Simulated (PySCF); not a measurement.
(1-fluorocyclopropyl)methanol (C₄H₇FO), SMILES C1C(CO)(F)C1. Coordinates come from a TPSSh-D3(BJ)/def2-SVP optimisation. Other conformers were not sampled.

Computed equilibrium geometry at TPSSh-D3(BJ)/def2-SVP (PySCF confirms it by a frequency run) as Cartesian coordinates in Å (one conformer of several):
```xyz
13

O      1.8790     0.7935    -0.4735
C      1.0248    -0.3130    -0.6667
C     -0.3139    -0.1043    -0.0109
F     -0.9348     1.0031    -0.5735
C     -1.2101    -1.2163     0.4204
C     -0.5541    -0.3074     1.4467
H      1.3841     1.5731    -0.7721
H      0.8604    -0.5244    -1.7430
H      1.5189    -1.1909    -0.2249
H     -2.2783    -1.0736     0.2396
H     -0.8562    -2.2459     0.3147
H      0.2665    -0.6944     2.0566
H     -1.1948     0.4262     1.9417
```
Charge 0, spin multiplicity 1.
